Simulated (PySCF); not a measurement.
Gas-phase reaction: Ge3H8 + Cl2 + HCl → 3 GeH3Cl

Computed with PySCF and rigid-rotor harmonic-oscillator thermochemistry at 1 bar. † marks an energy on the PBE0/def2-TZVP geometry and frequencies; other levels use their own. MP2 freezes the core. 6-31G* has spherical d functions here. All species are closed-shell singlets. B3LYP is the form with VWN-RPA correlation. Ge: all electrons, no relativistic terms. MP2 isn't extrapolated to the basis-set limit.

MP2/def2-SVP† gives ΔH°(298 K) = -344 kJ.

**Question.** What do M06-2X/def2-TZVP†, B3LYP/6-31G*, PBE/def2-SVP give?

**Answer.** M06-2X/def2-TZVP†: -351 kJ; B3LYP/6-31G*: -329 kJ; PBE/def2-SVP: -305 kJ. For scale, ΔH°(298 K) is -344 kJ at this level, -318 kJ at ωB97M-V/def2-TZVP†, and runs from -389 to -276 kJ over the 18 levels computed.
